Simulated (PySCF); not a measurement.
Gas-phase reaction: Sn2O2 + 2 Cl = SnO2 + SnCl2

Method: PySCF energies plus ideal-gas RRHO corrections (1 bar). † marks an energy on the PBE0/def2-TZVP geometry and frequencies; other levels use their own. MP2 and CCSD(T) freeze the core. Open shells (unrestricted): Cl (multiplicity 2); the rest are closed-shell singlets. Spin-orbit splitting is ignored; it lowers the true energy and changes the entropy of Cl. B3LYP is the form with VWN-RPA correlation. Sn: scalar-relativistic def2 core potential, no spin-orbit coupling. Sn2O2, SnO2: computed as isolated molecules; such fragments, hydroxides, amides, oligomers or adducts are transient or little studied in the gas. MP2 isn't extrapolated to the basis-set limit. CCSD(T) isn't extrapolated to the basis-set limit. Warning, large T1 diagnostic: Sn2O2, SnO2 (CCSD(T)/def2-TZVPP†).

B3LYP/def2-TZVP† gives ΔH°(298 K) = -165 kJ.

**Question.** What do CCSD(T)/def2-TZVPP†, PBE0/def2-TZVP, MP2/def2-SVP† give?

**Answer.** CCSD(T)/def2-TZVPP†: -148 kJ; PBE0/def2-TZVP: -176 kJ; MP2/def2-SVP†: -122 kJ. For scale, ΔH°(298 K) is -165 kJ at this level, -153 kJ at ωB97M-V/def2-TZVP†, and runs from -319 to 40 kJ over the 18 levels computed.
